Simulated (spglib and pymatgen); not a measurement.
# Pr6TlFe13: a form to analyse

Consider the following.

```xyz
40
Lattice="-4.0347 4.0347 11.8710 4.0347 -4.0347 11.8710 4.0347 4.0347 -11.8710" Properties=species:S:1:pos:R:3 pbc="T T T"
Pr     5.3626     1.3280     7.5172
Pr    -1.3280     2.7067     4.3538
Pr    -1.3280     5.3626     7.5172
Pr     5.3626    -1.3280     4.3538
Pr     2.7067    -1.3280     7.5172
Pr     1.3280     5.3626     4.3538
Pr     1.3280     2.7067     7.5172
Pr     2.7067     1.3280     4.3538
Pr     0.0000     0.0000    14.3352
Pr     0.0000     0.0000     9.4068
Pr     0.0000     0.0000    21.2778
Pr     0.0000     0.0000     2.4642
Tl     0.0000     0.0000     5.9355
Tl     0.0000     0.0000    17.8065
Fe     0.0000     4.0347     0.0000
Fe     4.0347     0.0000     0.0000
Fe     1.6909     0.5409    11.8710
Fe     2.3437     3.4938     0.0000
Fe    -0.5409     1.6909    11.8710
Fe     4.5755     2.3437     0.0000
Fe    -2.3437     3.4938    11.8710
Fe     6.3784     0.5409     0.0000
Fe     3.4938     2.3437    11.8710
Fe     0.5409     1.6909     0.0000
Fe     1.4359     5.4706    -1.3692
Fe     2.5987    -1.4359    13.2402
Fe     2.5987     1.4359    -1.3692
Fe     1.4359     2.5987    13.2402
Fe     2.5987    -1.4359    10.5018
Fe     1.4359     5.4706     1.3692
Fe     1.4359     2.5987    10.5018
Fe     2.5987     1.4359     1.3692
Fe    -0.9108     3.1239     9.6784
Fe     4.9454     0.9108     2.1926
Fe     0.9108     3.1239    -2.1926
Fe     3.1239     0.9108    14.0636
Fe     4.9454     0.9108    -2.1926
Fe    -0.9108     3.1239    14.0636
Fe     3.1239     0.9108     9.6784
Fe     0.9108     3.1239     2.1926
```

Question: Find the space group, the conventional cell and the occupied Wyckoff positions.

Answer: Tetragonal, point group 4/mmm, Pearson symbol tI80; the primitive cell holds 40 atoms. Sites, in one of the equivalent choices of origin:

Space group I4/mcm (No. 140); a = b = 8.0693 Å, c = 23.7420 Å, α = β = γ = 90.00°

| atom | site | symmetry | x | y | z |
|---|---|---|---|---|---|
| Pr | 16l | ..m | 0.3354 | 0.1646 | 0.1834 |
| Pr | 8f | 4.. | 0.0000 | 0.0000 | 0.1038 |
| Tl | 4a | 422 | 0.0000 | 0.0000 | 0.2500 |
| Fe | 4d | m.mm | 0.0000 | 0.5000 | 0.0000 |
| Fe | 16k | m.. | 0.0670 | 0.2095 | 0.0000 |
| Fe | 16l | ..m | 0.3221 | 0.1779 | 0.0577 |
| Fe | 16l | ..m | 0.1129 | 0.3871 | 0.0924 |

The structure is the DFT-relaxed one (GGA, GGA+U or r2SCAN) of Materials Project entry mp-1201794. By spglib and pymatgen, symprec 0.01 Å.
